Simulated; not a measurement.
## AsAu3 (model cell, started as BiF3 type): from the cell to its phonons

How does AsAu3 (model cell, started as BiF3 type) vibrate, and is this structure a minimum?

Main program and level: unnamed code; DFT PBEsol, scalar-relativistic, plane waves, norm-conserving pseudopotentials.

The structure was built from a prototype and need not be the compound's stable phase.

## Step 1: Set-up

Symmetry: Fm-3m, No. 225, cubic system. Conventional cell: a = 7.506 Å, b = 7.506 Å, c = 7.506 Å, α = 90.00°, β = 90.00°, γ = 90.00°. Nearest to As lie 8 Au at 3.25 Å. Nearest to Au lie 4 As at 3.25 Å and 4 Au at 3.25 Å. Nearest to Au lie 8 Au at 3.25 Å. Farther neighbours are not listed.

## Step 2: Coarse relaxation

The start is far from rest, so a relaxation with loose tolerances brings it close first.

File input.yaml:

```yaml
crystal:
  lattice:
    - [0.0, 3.75278, 3.75278]
    - [3.75278, 0.0, 3.75278]
    - [3.75278, 3.75278, 0.0]
  atoms:
    - { symbol: As, position: [0.0, 0.0, 0.0] }
    - { symbol: Au, position: [0.25, 0.25, 0.25] }
    - { symbol: Au, position: [0.75, 0.75, 0.75] }
    - { symbol: Au, position: [0.5, 0.5, 0.5] }
kpoints:
  mp_grid: { grid: [6, 6, 6] }
hamiltonian:
  xc: pbesol
  pseudopotentials: { kind: nc }
scf:
  occupations: { method: gaussian, width: 0.1 }
output:
  forces: true
  stress: true
  eigenvalues: true
relax:
  adjacent_minimum: "off"
  f_tol: 0.05
  max_steps: 80
  cell: { stress_tol: 0.5 }
```

Started as:

```
$ dft run input.yaml --threads 4 --pin off --max-ram 7168MiB --backend cpu --events-out ev --progress --plain --runs-dir out
```

Numbers of over 12 decimals in the logs are rounded to 6 here.

The program printed:

```text
The last accepted step is kept in <dir> (removed where the run ends without a failure and the disk answers)
Engine: dft, aarch64-unknown-linux-gnu
Pseudopotentials: kind: nc
Pseudopotential: As, nc, valence charge 15, recommended cutoff 1142.878222 eV (normal), As.nc.paw (PseudoDojo's, or run here from an input of PseudoDojo's: the run reads no file of this project's for it)
[...]
F+E_penalty+E_count = -14916.29681709 eV   max|allowed force component| = 6.939e-17 eV/Å   (the final SCF, on the basis selected at the relaxed cell)
  cell:  # Å, volume = 70.3547 Å³
    - [0, 3.276582, 3.276582]
    - [3.276582, 0, 3.276582]
    - [3.276582, 3.276582, 0]
  atoms:
    - { symbol: As, position: [0, 0, 0] }
    - { symbol: Au, position: [0.250000, 0.250000, 0.250000] }
    - { symbol: Au, position: [0.75, 0.75, 0.75] }
    - { symbol: Au, position: [0.500000, 0.500000, 0.500000] }
[key lines of the parts left out:]
SCF converged after 3 iterations
Free energy (F): -14916.296817 eV
Fermi energy:    18.561432 eV
P = ⅓ Tr σ = -0.0429 GPa (-0.429 kbar)
```

Wall time 25 s (4 threads of Arm Neoverse V2, shared host); peak memory 0.82 GiB; 96 s of CPU time.

Relaxation path:

```csv
step,energy less that of the first step (eV),largest force component (eV/Å),pressure (GPa),volume (Å³)
1,0.0000,0.0000,-18.89,105.70
2,-1.7363,0.0000,-18.18,90.99
3,-3.0100,0.0000,-10.77,77.70
4,-3.1510,0.0000,10.53,65.96
5,-3.2851,0.0000,-0.04,70.35
6*,-3.2832,0.0000,-0.04,70.35
```

Relaxation steps marked * repeat the geometry before them on a plane-wave basis chosen anew for their cell, so energy and pressure can jump there.

The run keeps the 48 symmetry operations that it works with, so distortions that break them were not tested.

```csv
cell as run,before,after,change
a (Å),5.307,4.634,-12.7 %
b (Å),5.307,4.634,-12.7 %
c (Å),5.307,4.634,-12.7 %
volume (Å³/atom),26.43,17.59,-33.4 %
```

The relaxed structure:

```xyz
4
Lattice="0.0000 3.2766 3.2766 3.2766 0.0000 3.2766 3.2766 3.2766 0.0000" Properties=species:S:1:pos:R:3 pbc="T T T"
As    0.0000    0.0000    0.0000
Au    1.6383    1.6383    1.6383
Au    4.9149    4.9149    4.9149
Au    3.2766    3.2766    3.2766
```

This step gave:

| Quantity | Value |
| --- | --- |
| pressure | -0.04288 GPa |
| volume per atom | 17.59 Å³ |
| gap on the k-mesh | 0 eV |

In this step the volume went from 26.43 to 17.59 Å³/atom.

## Step 3: Relaxation

Harmonic phonons are second derivatives at a point where the forces vanish, and they are wanted at zero stress, so atoms and cell are relaxed first.

input.yaml, the sections that differ from step 2:

```yaml
crystal:
  lattice:
    - [0.0, 3.276582102, 3.276582102]
    - [3.276582102, 0.0, 3.276582102]
    - [3.276582102, 3.276582102, 0.0]
  atoms:
    - { symbol: As, position: [0.0, 0.0, 0.0] }
    - { symbol: Au, position: [0.25, 0.25, 0.25] }
    - { symbol: Au, position: [0.75, 0.75, 0.75] }
    - { symbol: Au, position: [0.5, 0.5, 0.5] }
kpoints:
  mp_grid: { grid: [10, 10, 10] }
relax:
  adjacent_minimum: "off"
  f_tol: 0.005
  max_steps: 80
  cell: { stress_tol: 0.05 }
# hamiltonian, scf, output: as in step 2
```

The program printed:

```text
[...]
Crystal: 4 atoms, lattice volume = 70.355 Å³
Basis set: ecut = 1142.878222 eV, 6183 PW (Γ), exchange–correlation on 108×108×108 points (8 copies of the dense FFT grid, shifted against one another)
Bands: 44, of which v1, the nominal top of the filled ones, is band 36 counted from 1 (35 counted from 0)
Symmetry: 48 space group operations
[...]
k-points: 47 of 1000
[...]
--- Relaxed structure (3 steps of the walk, 2 accepted, 1 SCFs on fresh bases) ---
[...]
cell:  # Å, volume = 70.1598 Å³
    - [0, 3.273554, 3.273554]
    - [3.273554, 0, 3.273554]
    - [3.273554, 3.273554, 0]
  atoms:
    - { symbol: As, position: [0, 0, 0] }
    - { symbol: Au, position: [0.25, 0.25, 0.25] }
    - { symbol: Au, position: [0.750000, 0.750000, 0.750000] }
    - { symbol: Au, position: [0.5, 0.5, 0.5] }
[key lines of the parts left out:]
SCF converged after 3 iterations
Free energy (F): -14916.365769 eV
Fermi energy:    18.737622 eV
P = ⅓ Tr σ = -0.0051 GPa (-0.051 kbar)
```

It took 80 s on 4 threads; peak memory 0.84 GiB; 2 min of CPU time.

Little changed from the start: no atom moved by 0.005 Å and no cell edge by 0.1 %.

Numbers from this step:

```
pressure        : -0.005144 GPa
volume per atom : 17.54 Å³
```

In this step the volume went from 17.59 to 17.54 Å³/atom.

## Step 4: Relaxing to small forces for the phonons

Phonons need a cell at rest on their own settings, so the relaxation is repeated with tight tolerances on forces and stress on the k mesh and occupations of the first response run.

input.yaml, the sections that differ from step 3:

```yaml
crystal:
  lattice:
    - [0.0, 3.2735535403, 3.2735535403]
    - [3.2735535403, 0.0, 3.2735535403]
    - [3.2735535403, 3.2735535403, 0.0]
  atoms:
    - { symbol: As, position: [0.0, 0.0, 0.0] }
    - { symbol: Au, position: [0.25, 0.25, 0.25] }
    - { symbol: Au, position: [0.75, 0.75, 0.75] }
    - { symbol: Au, position: [0.5, 0.5, 0.5] }
scf:
  occupations: { method: methfessel_paxton, width: 0.15 }
relax:
  adjacent_minimum: "off"
  f_tol: 0.001
  max_steps: 60
  cell: { stress_tol: 0.01 }
# kpoints, hamiltonian, output: as in step 3
```

The program printed:

```text
[...]
Crystal: 4 atoms, lattice volume = 70.160 Å³
Basis set: ecut = 1142.878222 eV, 6183 PW (Γ), exchange–correlation on 108×108×108 points (8 copies of the dense FFT grid, shifted against one another)
Bands: 44, of which v1, the nominal top of the filled ones, is band 36 counted from 1 (35 counted from 0)
[... 1 set-up line left out ...]
[...]
k-points: 47 of 1000
[...]
--- Relaxed structure (3 steps of the walk, 2 accepted, 1 SCFs on fresh bases) ---
[...]
cell:  # Å, volume = 70.1547 Å³
    - [0, 3.273474, 3.273474]
    - [3.273474, 0, 3.273474]
    - [3.273474, 3.273474, 0]
  atoms:
    - { symbol: As, position: [0, 0, 0] }
    - { symbol: Au, position: [0.250000, 0.250000, 0.250000] }
    - { symbol: Au, position: [0.750000, 0.750000, 0.750000] }
    - { symbol: Au, position: [0.500000, 0.500000, 0.500000] }
[key lines of the parts left out:]
SCF converged after 6 iterations
Free energy (F): -14916.360924 eV
Fermi energy:    18.742472 eV
P = ⅓ Tr σ = 0.0000 GPa (0.000 kbar)
```

Elapsed: 42 s, on 4 threads; peak memory 0.83 GiB; 2.3 min of CPU time.

Little changed from the start: no atom moved by 0.005 Å and no cell edge by 0.1 %.

Numbers from this step:

```yaml
pressure: 4.88e-5 GPa
```

The forces vanish by symmetry and the pressure is 0.000 GPa, within the tolerances set. The cell now holds 17.54 Å³/atom.

## Step 5: Modes at Γ

The zone centre is the only wavevector solved here; it holds the modes that light can see, as far as symmetry allows. No field response is asked, since the mesh shows no gap.

input.yaml, the sections that differ from step 4:

```yaml
crystal:
  lattice:
    - [0.0, 3.2734742778, 3.2734742778]
    - [3.2734742778, 0.0, 3.2734742778]
    - [3.2734742778, 3.2734742778, 0.0]
  atoms:
    - { symbol: As, position: [0.0, 0.0, 0.0] }
    - { symbol: Au, position: [0.25, 0.25, 0.25] }
    - { symbol: Au, position: [0.75, 0.75, 0.75] }
    - { symbol: Au, position: [0.5, 0.5, 0.5] }
output:
  eigenvalues: true
phonons:
  method: dfpt
# kpoints, hamiltonian, scf: as in step 4
# relax: removed
```

The program printed:

```text
zone centre: on kpoints.mp_grid the ground state, and the responses unless they are solved on pairs of k-points, stand on 102 of the mesh's 1000 k-points, reduced under 8 symmetry operations, with k and −k counted as one. Each operation leaves every solved displacement unchanged or reverses it
[...]
Crystal: 4 atoms, lattice volume = 70.155 Å³
Basis set: ecut = 1142.878222 eV, 6183 PW (Γ), exchange–correlation on 108×108×108 points (8 copies of the dense FFT grid, shifted against one another)
Bands: 44, of which v1, the nominal top of the filled ones, is band 36 counted from 1 (35 counted from 0)
[... 1 set-up line left out ...]
k-points: 102 of 1000 (irreducible under 8 space group operations, time reversal used)
[...]
SCF iter   1: F=—  HF=-14919.099986 eV  |F-HF|=—  |Δ(HF+E_count)|=         —  Δρ=1.04e-1  dr2=1.15e1  ethr=3.10e-3  ⟨swp⟩=9.3  Hψ=19716  notcnv=0  defer=17
[...]
SCF iter  11: F=-14916.360924 eV  HF=-14916.360924 eV  |F-HF|=1.82e-12  |Δ(HF+E_count)|=  1.46e-11  S|Δr|=    0.00e0  Δρ=4.25e-8  dr2=1.13e-12  ethr=1.00e-12  ⟨swp⟩=17.9  Hψ=32852  notcnv=0
SCF 1 converged in 11 iterations: F = -14916.360924 eV  dr2 = 1.13e-12
DFPT response loops at Γ: preconditioner auto → Kerker (q_TF=auto, 2.740 Å⁻¹) (partly filled bands, converged f_vac=0.000); β = 1.00, the filter's whole step (`scf.mixing.beta` (0.50) is not read by the response loops under this deck's `scf.mixing.preconditioner`; to damp them name `kerker` or `kerker_dos`, under which they read `scf.mixing.beta`, and type it under 1.00, their step now; both keys bind the ground state too); Broyden in place of MSR1
SCF converged after 11 iterations
[...]
Free energy (F): -14916.360924 eV
[...]
Internal energy: -14916.366885 eV  (E = F + TS)
E sigma→0 (E₀):  -14916.362414 eV
Entropy (-TS):   0.005960 eV (1.490 meV/atom)
Fermi energy:    18.742472 eV
[...]
--- Band table (eV; the first three rows and the last of 102) ---
  k-point 0: bands = [... 32 lower, 15.6260, 15.6260, 19.1535, 19.1535, 19.1535, 21.0066, 22.8649, 22.8649, ... 4 higher]
  k-point 1: bands = [... 32 lower, 15.6892, 15.6892, 19.1714, 19.1714, 19.1931, 20.5554, 22.6357, 22.7428, ... 4 higher]
  k-point 2: bands = [... 32 lower, 15.7233, 15.7233, 18.6864, 19.2123, 19.2123, 20.0399, 22.4187, 22.4419, ... 4 higher]
  k-point 101: bands = [... 32 lower, 15.5585, 16.0100, 16.0222, 16.2242, 20.2053, 21.4193, 22.1597, 22.3993, ... 4 higher]
--- Phonons (Γ-DFPT): 3 representative perturbations + reference, on 102 of 1000 k-points (Σ response iterations 11) ---
  k mesh reduced under 8 symmetry operations, with k and −k counted as one. Each operation leaves every solved displacement unchanged or reverses it
  ASR residual: 1.201e-4 → 0.000e0 eV/Å²; symmetrization residual: 1.343e-4 eV/Å²
  ASR residual per site (eV/Å²): 1.20e-4 9.92e-5 9.92e-5 9.31e-5
  Γ frequencies (cm⁻¹): -64.42 -64.42 -64.42 0.00 0.00 0.00 82.90 82.90 82.90 108.35 108.35 108.35
  non-analytic LO–TO correction: not included (Born effective charges unavailable; polar crystals: no LO–TO splitting at Γ)
```

Wall time 3.3 min (4 threads); peak memory 3.2 GiB.

This step gave:

| Property | Result |
| --- | --- |
| sum-rule residual before enforcement | 1.20e-4 eV/Å² |
| point group | m-3m |
| highest optical mode at the zone centre (no LO-TO term) | 108.3 cm⁻¹ |
| lowest optical zone-centre mode | -64.42 cm⁻¹ |

Patterns of degenerate modes are one choice out of their space. Modes at Γ, with each element's share of the kinetic energy (negative means imaginary):

```csv
mode,frequency (cm⁻¹),symmetry,As %,Au %
1,-64.4,T1u,89,11
2,-64.4,T1u,89,11
3,-64.4,T1u,89,11
4,0.0,acoustic,11,89
5,0.0,acoustic,11,89
6,0.0,acoustic,11,89
7,82.9,T2g,0,100
8,82.9,T2g,0,100
9,82.9,T2g,0,100
10,108.3,T1u,0,100
11,108.3,T1u,0,100
12,108.3,T1u,0,100
```

Displacements in mode 2 (-64.4 cm⁻¹), the largest set to 1:
```
As1  0.00  0.98  1.00
Au2  0.00 -0.12 -0.12
Au3  0.00 -0.12 -0.12
Au4  0.00 -0.13 -0.14
```

Displacements in mode 8 (82.9 cm⁻¹), the largest set to 1:
```
As1  0.00  0.00  0.00
Au2 -0.03  0.43  1.00
Au3  0.03 -0.43 -1.00
Au4  0.00  0.00  0.00
```

Before it was imposed, the acoustic sum rule was missed by 1.2e-4 eV/Å². Small misses are needed for a sound result but don't prove that mesh and cutoff are converged. The lowest optical mode is imaginary, 64.4i cm⁻¹, so the energy falls along it.

## Step 6: What came out

| Property | Result |
| --- | --- |
| space group after relaxation (within 0.01 Å) | Fm-3m |
| volume per atom | 17.5 Å³ |
| electronic character | no gap on this mesh |
| highest optical mode at the zone centre (no LO-TO term) | 108 cm⁻¹ |
| lowest optical zone-centre mode | -64.4 cm⁻¹ |
| imaginary modes at Γ (the only wavevector solved) | yes |

What this shows: A zone-centre mode is imaginary (64.4i cm⁻¹), so this structure is not a minimum of the energy. The optical modes at Γ span -64 to 108 cm⁻¹ (negative means imaginary). No dispersion was computed. The highest mode in this list at Γ, 108.3 cm⁻¹, is mostly motion of Au (100 % of the kinetic energy). With no gap, or one that is small against the smearing, the frequencies hang on the k mesh and the smearing, most of all near Kohn anomalies. Spin-orbit coupling is left out, which can matter for the heavy elements here. The starting cell was built on a prototype and not taken from a measurement, so the phase need not exist. These are harmonic frequencies at zero temperature: anharmonic shifts, linewidths and thermal expansion are left out.

[Logs are printed without paths, hosts, clocks, repeated set-up lines and the standing remarks that a program may print on its own settings, such as how far it seeks lower states.]

[Hosts, paths, dates, database ids (printed as entryN), source tags and the programs' standing remarks are cut or masked in the printed files.]
